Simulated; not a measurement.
This concerns the energy of the free Co(0001) sheet (cell A) over Co (hcp, P6₃/mmc). Reaction: 2 Co (hcp) → cell A. A negative value means that the right-hand side lies lower. The value is per atom of the right-hand side.

Cell A: a sheet of composition Co2 laid out as a (0001) plane of Co (hcp, P6₃/mmc), 2 atoms, hexagonal cell of 2.49 Å (5.4 Å²), symmetry P-3m1 within 0.02 Å, 1.9 Å thick under 16 Å of vacuum, in-plane vectors held at the crystal's; planes from bottom to top: Co × 2; all atoms within 0.5 Å of the crystal's sites, in a cell too small to show a reconstruction; a model cell; spin state with PBE: parallel moments, net moment 3.4 μB a cell, k-point mesh 21×21×1.
```yaml
crystal:
  lattice:
    - [2.49334, 0.00000, 0.00000]
    - [1.24667, 2.15930, 0.00000]
    - [0.00000, 0.00000, 18.01394]
  atoms:
    - { symbol: Co, position: [0.66667, 0.66667, 0.44683] }
    - { symbol: Co, position: [0.00000, 0.00000, 0.55317] }
```

Reference: Co (hcp, P6₃/mmc), 2 atoms in the cell, the relaxed perfect crystal repeated, atoms not moved again; spin state with PBE: parallel moments, net moment 3.2 μB a cell, k-point mesh 21×21×11 on the run's own vectors.

Plane-wave PAW calculations with the program, its PAW set soft_1, cutoff 420 eV, 500 eV for r2SCAN. The structures are at rest with PBE, within the held lattices; other levels are single points on them. Neutral cells; Fermi-Dirac smearing of at most 0.10 eV in the solids, energies taken to zero width. The lattices are those relaxed with PBE or held as stated, so at other levels the solids can be strained, which adds to the spread. A dispersion term (D3(BJ), or D4 for r2SCAN) was computed beside these levels and is taken off wherever the name lacks it. Static lattices, no vibrational contributions. Spin states are those reached from the starting moments, not proven ground states. The state moves with the level: Co (hcp) has a net moment of 3.5 μB with r2SCAN and 3.2 μB with PBE. Cell A has symmetry P-3m1 within 0.02 Å and got no random move, so less symmetric positions, which may lie lower, weren't tried.

Q: What value does r2SCAN give?

A: 744 meV/atom, for 2 Co (hcp) → cell A.

Q: What do the other levels give, and how wide is the spread?

A: 
```csv
Method,value (meV/atom),less r2SCAN
PBE,704,-40
```

The levels shown span 40 meV/atom, from PBE (704) to r2SCAN (744).
